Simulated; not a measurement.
# Preparing Li2NbOF5 (Cm) as a host crystal, part 3 of 3

Aim: the runs on the perfect crystal Li2NbOF5 (Cm) that a defect calculation needs first.

Plane-wave PAW DFT, PBEsol; relaxation of the host's cell and atoms; PAW set soft_1 (the session's first sound run).

So far: The starting structure; Host cell relaxation; Primitive cell on a dense mesh; Self-consistent run; Defect free supercell relaxed from its symmetric sites.

### 6. Defect free supercell relaxed from displaced atoms

This step: plane-wave PAW DFT, PBEsol; relaxation of the defect-free supercell from random displacements, a test of the host's stability; PAW set soft_1.

Contents of pristine.rattled/input.yaml:

```yaml
crystal:
  lattice:
    - [4.9799519343, -8.5892984487, -0.012444222]
    - [4.9799519343, 8.5892984487, -0.012444222]
    - [-0.1357526057, 0.0, 9.1076236461]
  atoms:
    - { symbol: Li, position: [0.1741877125, 0.3325184353, 0.253263796] }
    - { symbol: Li, position: [0.3325184353, 0.1741877125, 0.253263796] }
    - { symbol: Nb, position: [0.012513431, 0.012513431, 0.0100301276] }
    - { symbol: O, position: [0.1552962408, 0.1552962408, 0.1242550886] }
    - { symbol: F, position: [0.3403719553, 0.3403719553, 0.3718887284] }
    - { symbol: F, position: [0.3373333672, 0.4975617738, 0.1201939849] }
    - { symbol: F, position: [0.4950237926, 0.1551817913, 0.3734572468] }
    - { symbol: F, position: [0.1551817913, 0.4950237926, 0.3734572468] }
    - { symbol: F, position: [0.4975617738, 0.3373333672, 0.1201939849] }
    - { symbol: Li, position: [0.1741877125, 0.3325184353, 0.7532637959] }
    - { symbol: Li, position: [0.3325184353, 0.1741877125, 0.7532637959] }
    - { symbol: Nb, position: [0.012513431, 0.012513431, 0.5100301276] }
    - { symbol: O, position: [0.1552962408, 0.1552962408, 0.6242550886] }
    - { symbol: F, position: [0.3403719553, 0.3403719553, 0.8718887284] }
    - { symbol: F, position: [0.3373333672, 0.4975617738, 0.6201939849] }
    - { symbol: F, position: [0.4950237926, 0.1551817913, 0.8734572468] }
    - { symbol: F, position: [0.1551817913, 0.4950237926, 0.8734572468] }
    - { symbol: F, position: [0.4975617738, 0.3373333672, 0.6201939849] }
    - { symbol: Li, position: [0.1741877125, 0.8325184353, 0.253263796] }
    - { symbol: Li, position: [0.3325184353, 0.6741877125, 0.253263796] }
    - { symbol: Nb, position: [0.012513431, 0.512513431, 0.0100301276] }
    - { symbol: O, position: [0.1552962408, 0.6552962408, 0.1242550886] }
    - { symbol: F, position: [0.3403719553, 0.8403719553, 0.3718887284] }
    - { symbol: F, position: [0.3373333672, 0.9975617738, 0.1201939849] }
    - { symbol: F, position: [0.4950237926, 0.6551817913, 0.3734572468] }
    - { symbol: F, position: [0.1551817913, 0.9950237926, 0.3734572468] }
    - { symbol: F, position: [0.4975617738, 0.8373333673, 0.1201939849] }
    - { symbol: Li, position: [0.1741877125, 0.8325184353, 0.7532637959] }
    - { symbol: Li, position: [0.3325184353, 0.6741877125, 0.7532637959] }
    - { symbol: Nb, position: [0.012513431, 0.512513431, 0.5100301276] }
    - { symbol: O, position: [0.1552962408, 0.6552962408, 0.6242550886] }
    - { symbol: F, position: [0.3403719553, 0.8403719553, 0.8718887284] }
    - { symbol: F, position: [0.3373333672, 0.9975617738, 0.6201939849] }
    - { symbol: F, position: [0.4950237926, 0.6551817913, 0.8734572468] }
    - { symbol: F, position: [0.1551817913, 0.9950237926, 0.8734572468] }
    - { symbol: F, position: [0.4975617738, 0.8373333673, 0.6201939849] }
    - { symbol: Li, position: [0.6741877125, 0.3325184353, 0.253263796] }
    - { symbol: Li, position: [0.8325184353, 0.1741877125, 0.253263796] }
    - { symbol: Nb, position: [0.512513431, 0.012513431, 0.0100301276] }
    - { symbol: O, position: [0.6552962408, 0.1552962408, 0.1242550886] }
    - { symbol: F, position: [0.8403719553, 0.3403719553, 0.3718887284] }
    - { symbol: F, position: [0.8373333673, 0.4975617738, 0.1201939849] }
    - { symbol: F, position: [0.9950237926, 0.1551817913, 0.3734572468] }
    - { symbol: F, position: [0.6551817913, 0.4950237926, 0.3734572468] }
    - { symbol: F, position: [0.9975617738, 0.3373333672, 0.1201939849] }
    - { symbol: Li, position: [0.6741877125, 0.3325184353, 0.7532637959] }
    - { symbol: Li, position: [0.8325184353, 0.1741877125, 0.7532637959] }
    - { symbol: Nb, position: [0.512513431, 0.012513431, 0.5100301276] }
    - { symbol: O, position: [0.6552962408, 0.1552962408, 0.6242550886] }
    - { symbol: F, position: [0.8403719553, 0.3403719553, 0.8718887284] }
    - { symbol: F, position: [0.8373333673, 0.4975617738, 0.6201939849] }
    - { symbol: F, position: [0.9950237926, 0.1551817913, 0.8734572468] }
    - { symbol: F, position: [0.6551817913, 0.4950237926, 0.8734572468] }
    - { symbol: F, position: [0.9975617738, 0.3373333672, 0.6201939849] }
    - { symbol: Li, position: [0.6741877125, 0.8325184353, 0.253263796] }
    - { symbol: Li, position: [0.8325184353, 0.6741877125, 0.253263796] }
    - { symbol: Nb, position: [0.512513431, 0.512513431, 0.0100301276] }
    - { symbol: O, position: [0.6552962408, 0.6552962408, 0.1242550886] }
    - { symbol: F, position: [0.8403719553, 0.8403719553, 0.3718887284] }
    - { symbol: F, position: [0.8373333673, 0.9975617738, 0.1201939849] }
    - { symbol: F, position: [0.9950237926, 0.6551817913, 0.3734572468] }
    - { symbol: F, position: [0.6551817913, 0.9950237926, 0.3734572468] }
    - { symbol: F, position: [0.9975617738, 0.8373333673, 0.1201939849] }
    - { symbol: Li, position: [0.6741877125, 0.8325184353, 0.7532637959] }
    - { symbol: Li, position: [0.8325184353, 0.6741877125, 0.7532637959] }
    - { symbol: Nb, position: [0.512513431, 0.512513431, 0.5100301276] }
    - { symbol: O, position: [0.6552962408, 0.6552962408, 0.6242550886] }
    - { symbol: F, position: [0.8403719553, 0.8403719553, 0.8718887284] }
    - { symbol: F, position: [0.8373333673, 0.9975617738, 0.6201939849] }
    - { symbol: F, position: [0.9950237926, 0.6551817913, 0.8734572468] }
    - { symbol: F, position: [0.6551817913, 0.9950237926, 0.8734572468] }
    - { symbol: F, position: [0.9975617738, 0.8373333673, 0.6201939849] }
basis:
  ecutwfc: 420
  xc_grid: 2
hamiltonian:
  xc: pbesol
  pseudopotentials: { kind: paw, paw: { folder: soft_1 }, xc_functional: pbe }
kpoints:
  mp_grid: { grid: [1, 1, 1], shift: [0.25, 0.25, 0.25] }
scf:
  occupations: { method: fermi_dirac, width: 0.01 }
  max_iter: 80
output:
  forces: true
relax:
  f_tol: 0.01
  max_steps: 120
  random_displacement: { amplitude: 0.08, seed: 1033 }
checkpoint:
  write: "../pristine.rattled.run"
  compress: false
  write_wavefunctions: false
  write_every: 100000
```

Command:

```console
dft run input.yaml --threads 4 --pin off --max-ram 7536MiB --backend cpu --events-out ev --progress --plain --runs-dir out
```

Numbers of over 12 decimals in the logs are rounded to 6 here.

Log:

```text
[...]
Crystal: 72 atoms, lattice volume = 779.115 Å³
Basis set: ecut = 420 eV, 15257 PW (Γ), exchange–correlation on 144×144×128 points (8 copies of the dense FFT grid, shifted against one another)
Bands: 312, of which v1, the nominal top of the filled ones, is band 240 counted from 1 (239 counted from 0)
Symmetry: 1 space group operations
k-points: 1
[...]
SCF iter   1: F=—  HF=-75827.514534 eV  |F-HF|=—  |Δ(HF+E_count)|=         —  Δρ=1.23e-1  dr2=1.26e2  ethr=3.10e-3  ⟨swp⟩=5.0  Hψ=1130  notcnv=0  defer=15
[...]
SCF iter   9: F=-75798.596835 eV  HF=-75798.596835 eV  |F-HF|=1.91e-7  |Δ(HF+E_count)|=   1.03e-6  Δρ=1.45e-5  dr2=1.47e-6  ethr=5.21e-10  ⟨swp⟩=4.0  Hψ=929  notcnv=0
SCF 1 converged in 9 iterations: F = -75798.596835 eV  dr2 = 1.47e-6
[...]
relax step   1: F+E_penalty+E_count = -75798.59683494 eV  Δ(F+E_penalty+E_count) = +0.000e0 eV  max|allowed force component| = 4.576e0 eV/Å  Δτ_max = 0.0000 Å  (9 SCF iters, dr2 threshold 2.50e-6 eV, accepted)
[...]
relax step   2: F+E_penalty+E_count = -75800.64590700 eV  Δ(F+E_penalty+E_count) = -2.049e0 eV  max|allowed force component| = 8.999e-1 eV/Å  Δτ_max = 0.0930 Å  (7 SCF iters, dr2 threshold 1.00e-4 eV, accepted)
relax step   3: F+E_penalty+E_count = -75800.96505093 eV  Δ(F+E_penalty+E_count) = -3.191e-1 eV  max|allowed force component| = 5.395e-2 eV/Å  Δτ_max = 0.0849 Å  (8 SCF iters, dr2 threshold 5.06e-5 eV, accepted)
relax step   4: F+E_penalty+E_count = -75800.97344532 eV  Δ(F+E_penalty+E_count) = -8.394e-3 eV  max|allowed force component| = 9.308e-3 eV/Å  Δτ_max = 0.0281 Å  (8 SCF iters, dr2 threshold 1.82e-7 eV, accepted)
[...]
SCF iter   3: F=-75800.973445 eV  HF=-75800.973445 eV  |F-HF|=1.89e-9  |Δ(HF+E_count)|=   1.89e-8  Δρ=1.15e-6  dr2=1.34e-8  ethr=5.47e-12  ⟨swp⟩=1.0  Hψ=716  notcnv=0
SCF 5 converged in 3 iterations: F = -75800.973445 eV  dr2 = 1.34e-8
relax step   5: F+E_penalty+E_count = -75800.97344533 eV  Δ(F+E_penalty+E_count) = -9.211e-9 eV  max|allowed force component| = 9.314e-3 eV/Å  Δτ_max = 0.0000 Å  (3 SCF iters, accepted)
SCF converged after 3 iterations
Free energy (F): -75800.973445 eV
[...]
Internal energy: -75800.973445 eV  (E = F + TS)
E sigma→0 (E₀):  -75800.973445 eV
Fermi energy:    5.101843 eV
[...]
--- Forces (eV/Å), atoms counted from 1 ---
  atom   1  Li    -0.00375631    -0.00036288     0.00141359
  atom   2  Li    -0.00204293     0.00182494     0.00023841
  atom   3  Nb    -0.00663996    -0.00385579    -0.00182061
  atom   4  O      0.00606637     0.00180715    -0.00229660
  atom   5  F      0.00320293     0.00155857     0.00469184
  atom   6  F      0.00348559    -0.00268057    -0.00287037
  atom   7  F      0.00006359    -0.00404817     0.00307887
  atom   8  F     -0.00071629     0.00303041     0.00363957
  atom   9  F     -0.00003603     0.00251140     0.00138894
  atom  10  Li    -0.00073422    -0.00056552    -0.00010573
  atom  11  Li    -0.00190878     0.00105784    -0.00068984
  atom  12  Nb    -0.00516717    -0.00545633     0.00139499
  atom  13  O      0.00282738    -0.00132548    -0.00442942
  atom  14  F      0.00305785    -0.00097577     0.00461529
  atom  15  F      0.00363344    -0.00185213    -0.00197715
  atom  16  F     -0.00155503    -0.00355851     0.00107474
  atom  17  F     -0.00258827     0.00382581     0.00141193
  atom  18  F      0.00647318     0.00612908    -0.00251362
  atom  19  Li    -0.00310576     0.00075775     0.00113377
  atom  20  Li    -0.00329952     0.00253794    -0.00095521
  atom  21  Nb    -0.00777656     0.00369171    -0.00500991
  atom  22  O      0.00305049     0.00061207    -0.00670459
  atom  23  F     -0.00227255     0.00023500     0.00319032
  atom  24  F      0.00232268    -0.00513464    -0.00222101
  atom  25  F     -0.00241905    -0.00097796     0.00321894
  atom  26  F      0.00069106     0.00284737     0.00170411
  atom  27  F      0.00298370     0.00259714    -0.00082593
  atom  28  Li    -0.00236772    -0.00041897     0.00092243
  atom  29  Li    -0.00264344    -0.00017709    -0.00212457
  atom  30  Nb    -0.00063390     0.00278843     0.00145472
  atom  31  O      0.00280015    -0.00025936    -0.00471154
  atom  32  F      0.00575901    -0.00349053     0.00353201
  atom  33  F      0.00238099    -0.00234586    -0.00038485
  atom  34  F     -0.00034485    -0.00074258     0.00555778
  atom  35  F     -0.00273255     0.00077844     0.00645376
  atom  36  F      0.00518793     0.00234372    -0.00167094
  atom  37  Li     0.00070569     0.00186753    -0.00078063
  atom  38  Li    -0.00178306    -0.00061815    -0.00027712
  atom  39  Nb    -0.00305217     0.00454746     0.00047465
  atom  40  O      0.00233688    -0.00204794    -0.00624252
[...]
atom  61  F     -0.00249814     0.00031460     0.00312984
  atom  62  F     -0.00185490    -0.00155547     0.00286880
  atom  63  F      0.00516405     0.00313552    -0.00146342
  atom  64  Li    -0.00157879    -0.00070524     0.00196748
  atom  65  Li    -0.00219775     0.00125864     0.00207033
  atom  66  Nb    -0.00558098    -0.00447267    -0.00398677
  atom  67  O      0.00367063    -0.00071012    -0.00562776
  atom  68  F      0.00120551     0.00307185    -0.00102138
  atom  69  F      0.00354604    -0.00171902    -0.00230947
  atom  70  F     -0.00244875    -0.00177404     0.00105457
  atom  71  F     -0.00274653     0.00136725     0.00355089
  atom  72  F      0.00087394     0.00299837    -0.00236712
  max |Σ_I F_I| component: 1.02e-4 eV/Å
--- Relaxed structure (5 steps of the walk, 5 accepted, 0 SCFs on fresh bases) ---
  F+E_penalty+E_count = -75800.97344533 eV   max|allowed force component| = 9.314e-3 eV/Å
  atoms:
    - { symbol: Li, position: [0.174894, 0.334096, 0.253490] }
    - { symbol: Li, position: [0.333120, 0.175639, 0.253543] }
    - { symbol: Nb, position: [0.012834, 0.013781, 0.010438] }
    - { symbol: O, position: [0.155582, 0.156446, 0.124749] }
    - { symbol: F, position: [0.340866, 0.341696, 0.372207] }
    - { symbol: F, position: [0.337740, 0.498773, 0.120617] }
    - { symbol: F, position: [0.495468, 0.156712, 0.373953] }
    - { symbol: F, position: [0.155649, 0.496325, 0.374064] }
    - { symbol: F, position: [0.497927, 0.338693, 0.120431] }
    - { symbol: Li, position: [0.174570, 0.333981, 0.753857] }
    - { symbol: Li, position: [0.332978, 0.175713, 0.753798] }
    - { symbol: Nb, position: [0.012924, 0.013979, 0.510451] }
    - { symbol: O, position: [0.155563, 0.156717, 0.624789] }
    - { symbol: F, position: [0.340753, 0.341819, 0.872353] }
    - { symbol: F, position: [0.337565, 0.498637, 0.620574] }
    - { symbol: F, position: [0.495453, 0.156641, 0.874034] }
    - { symbol: F, position: [0.155775, 0.496533, 0.874140] }
    - { symbol: F, position: [0.497684, 0.338461, 0.620587] }
    - { symbol: Li, position: [0.174817, 0.834045, 0.253709] }
    - { symbol: Li, position: [0.333219, 0.675688, 0.253890] }
    - { symbol: Nb, position: [0.013017, 0.513946, 0.010644] }
    - { symbol: O, position: [0.155694, 0.656547, 0.125069] }
    - { symbol: F, position: [0.340942, 0.841879, 0.372303] }
    - { symbol: F, position: [0.337605, 0.998807, 0.120613] }
    - { symbol: F, position: [0.495581, 0.656618, 0.373974] }
    - { symbol: F, position: [0.155573, 0.996371, 0.373992] }
    - { symbol: F, position: [0.497748, 0.838556, 0.120540] }
    - { symbol: Li, position: [0.174706, 0.834115, 0.753571] }
    - { symbol: Li, position: [0.333048, 0.675779, 0.753937] }
    - { symbol: Nb, position: [0.012949, 0.513793, 0.510585] }
    - { symbol: O, position: [0.155660, 0.656537, 0.624878] }
    - { symbol: F, position: [0.340565, 0.841767, 0.872436] }
    - { symbol: F, position: [0.337594, 0.998795, 0.620545] }
    - { symbol: F, position: [0.495589, 0.656673, 0.873846] }
    - { symbol: F, position: [0.155603, 0.996608, 0.873760] }
    - { symbol: F, position: [0.497680, 0.838652, 0.620579] }
    - { symbol: Li, position: [0.674714, 0.333895, 0.253907] }
    - { symbol: Li, position: [0.833119, 0.175716, 0.253679] }
    - { symbol: Nb, position: [0.512895, 0.013876, 0.010497] }
    - { symbol: O, position: [0.655544, 0.156559, 0.124879] }
    - { symbol: F, position: [0.840792, 0.341529, 0.372592] }
    - { symbol: F, position: [0.837681, 0.498646, 0.120799] }
    - { symbol: F, position: [0.995568, 0.156636, 0.373843] }
    - { symbol: F, position: [0.655727, 0.496531, 0.374010] }
    - { symbol: F, position: [0.997864, 0.338537, 0.120571] }
    - { symbol: Li, position: [0.674562, 0.334002, 0.753901] }
    - { symbol: Li, position: [0.832928, 0.175690, 0.753772] }
    - { symbol: Nb, position: [0.512939, 0.014016, 0.510495] }
    - { symbol: O, position: [0.655596, 0.156676, 0.624886] }
    - { symbol: F, position: [0.840751, 0.341863, 0.872516] }
    - { symbol: F, position: [0.837696, 0.498803, 0.620702] }
    - { symbol: F, position: [0.995290, 0.156477, 0.873962] }
    - { symbol: F, position: [0.655710, 0.496522, 0.873848] }
    - { symbol: F, position: [0.997672, 0.338552, 0.620898] }
    - { symbol: Li, position: [0.674743, 0.834142, 0.253686] }
    - { symbol: Li, position: [0.832945, 0.675611, 0.253984] }
    - { symbol: Nb, position: [0.513047, 0.514003, 0.010433] }
    - { symbol: O, position: [0.655678, 0.656623, 0.124849] }
    - { symbol: F, position: [0.840724, 0.841789, 0.372384] }
    - { symbol: F, position: [0.837489, 0.998631, 0.120458] }
    - { symbol: F, position: [0.995570, 0.656498, 0.374031] }
    - { symbol: F, position: [0.655674, 0.996667, 0.373939] }
    - { symbol: F, position: [0.997678, 0.838498, 0.120573] }
    - { symbol: Li, position: [0.674780, 0.834008, 0.753566] }
    - { symbol: Li, position: [0.833186, 0.675621, 0.753521] }
    - { symbol: Nb, position: [0.512858, 0.513814, 0.510526] }
    - { symbol: O, position: [0.655569, 0.656513, 0.624836] }
    - { symbol: F, position: [0.840768, 0.841538, 0.872371] }
    - { symbol: F, position: [0.837566, 0.998661, 0.620597] }
    - { symbol: F, position: [0.995692, 0.656706, 0.874130] }
    - { symbol: F, position: [0.655574, 0.996517, 0.873887] }
    - { symbol: F, position: [0.997868, 0.838705, 0.620589] }
```

Run time: 57 s. Hardware: 4 threads of Arm Neoverse V1, shared host; peak memory 1.5 GiB; 3.6 min of CPU time.

Relaxation path:

| step | energy less that of the first step (eV) | largest force component (eV/Å) |
| --- | --- | --- |
| 1 | 0.0000 | 4.5757 |
| 2 | -2.0491 | 0.8999 |
| 3 | -2.3682 | 0.0540 |
| 4 | -2.3766 | 0.0093 |
| 5 | -2.3766 | 0.0093 |

The relaxation ends 33 meV an atom lower than the displaced start, with a largest force component of 0.0093 eV/Å.

### 7. Outcome

```json
{
  "primitive cell vectors, lengths": "4.964, 4.964, 4.554 Å",
  "supercell relaxed in its symmetry less the displaced and relaxed one": "0.000 eV",
  "energy an atom at one point at (¼, ¼, ¼) less that on the dense mesh": "0.000 eV"
}
```

Step 2: The cell shrank by 4.7 % in volume. Step 2: First to last step the energy falls by 0.144 eV, across changes of basis; the largest move, 0.032 Å, is that of Li1 and 1 other atom alike. Step 6: The energy fell by 2.377 eV from the randomly displaced start; the atoms end within 0.005 Å of the sites as typed, once the mean shift is taken out. The displaced cell ends within 0.01 eV of the symmetric one relaxed in its symmetry, so no lower structure shows in this supercell. All at zero temperature.

[Logs are printed without paths, hosts, clocks, repeated set-up lines and the standing remarks that a program may print on its own settings, such as how far it seeks lower states.]

[Hosts, paths, dates, database ids (printed as entryN), source tags and the programs' standing remarks are cut or masked in the printed files.]

[Runs of the host that timed out are not shown.]

[For some hosts the program warned that the k-mesh of the response run may be too coarse for force constants and the static dielectric constant; such warnings are not always shown.]
